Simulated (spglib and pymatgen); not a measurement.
# LuAg₂ in I4/mmm

Space group I4/mmm (No. 139); a = 3.6379 Å, b = 3.6379 Å, c = 9.0549 Å, α = 90.00°, β = 90.00°, γ = 90.00°

| atom | site | symmetry | x | y | z |
|---|---|---|---|---|---|
| Lu | 2a | 4/mmm | 0.0000 | 0.0000 | 0.0000 |
| Ag | 4e | 4mm | 0.0000 | 0.0000 | 0.3316 |

### Question
What layers does a cut along (101) meet, and what is the surface unit cell?

### Answer
Surface mesh 3.638 Å × 5.207 Å, angle 110.4°, area 17.75 Å². The stacking repeats (up to a lateral shift) every 3.376 Å. Layers (atoms within 0.1 Å grouped), per mesh:

```
layer  height (Å)  atoms  gap to next (Å)
-----  ----------  -----  ---------------
1            0.00     Ag             1.12
2            1.12     Lu             1.12
3            2.24     Ag             1.14
```

Structure: Materials Project mp-1018131, relaxed with DFT. By spglib and pymatgen, symprec 0.01 Å.
